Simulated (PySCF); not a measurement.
Z-matrix (Å, degrees):
```
Sc
N 1 2.0120
C 2 1.4449 1 123.85
H 3 1.1119 2 111.17 1 1.08
H 3 1.1207 4 106.70 2 -123.04
H 3 1.1211 4 107.06 5 -113.15
C 2 1.4449 3 112.36 4 -178.90
H 7 1.1119 2 111.17 3 -178.87
H 7 1.1207 8 106.69 2 -123.04
H 7 1.1211 8 107.06 9 -113.14
N 1 2.0122 2 120.06 3 17.64
C 11 1.4447 1 123.99 2 19.04
H 12 1.1120 11 111.17 1 1.17
H 12 1.1208 13 106.69 11 -123.04
H 12 1.1211 13 107.04 14 -113.14
C 11 1.4449 12 112.39 13 -178.83
H 16 1.1120 11 111.16 12 -178.87
H 16 1.1208 17 106.69 11 -123.03
H 16 1.1212 17 107.05 18 -113.14
N 1 2.0122 2 120.07 3 -162.28
C 20 1.4447 1 124.03 2 18.91
H 21 1.1120 20 111.17 1 1.16
H 21 1.1208 22 106.69 20 -123.03
H 21 1.1211 22 107.05 23 -113.14
C 20 1.4449 21 112.38 22 -178.82
H 25 1.1120 20 111.16 21 -178.88
H 25 1.1208 26 106.69 20 -123.03
H 25 1.1212 26 107.05 27 -113.14
```
Charge 0, multiplicity 1.

### Question
Give the total energy, LUMO and dipole moment at the level PBE-D3(BJ)/def2-TZVP // PBE-D3(BJ)/def2-SVP run with PySCF 2.14.0.

### Answer

| Quantity | Value |
|---|---|
| total energy | -1163.9115 Ha |
| LUMO | -1.94 eV |
| dipole moment | 0.001 e·Å |
